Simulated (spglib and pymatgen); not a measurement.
**Cs₂Pd(IBr₂)₂ in C2/m**

Space group C2/m (No. 12); a = 12.503 Å, b = 8.465 Å, c = 8.925 Å, α = γ = 90.00°, β = 132.94°

| atom | site | symmetry | x | y | z |
|---|---|---|---|---|---|
| Cs | 4i | m | 0.2458 | 0.0000 | 0.7241 |
| Pd | 2a | 2/m | 0.0000 | 0.0000 | 0.0000 |
| I | 4i | m | 0.3431 | 0.0000 | 0.3492 |
| Br | 8j | 1 | 0.4843 | 0.2928 | 0.1815 |

Question: Decompose the zone-centre vibrations into irreducible representations and say which are IR or Raman active.

Answer: Point group 2/m, 9 atoms in the primitive cell, 27 modes. Γ = 7Ag + 5Bg + 6Au + 9Bu. Acoustic: Au + 2Bu. IR active: 5Au + 7Bu. Raman active: 7Ag + 5Bg. Silent: none. (Labels as in phonopy's character tables, standard setting.)

The structure is the DFT-relaxed one (GGA, GGA+U or r2SCAN) of Materials Project entry mp-23099. By spglib and pymatgen, symprec 0.01 Å.
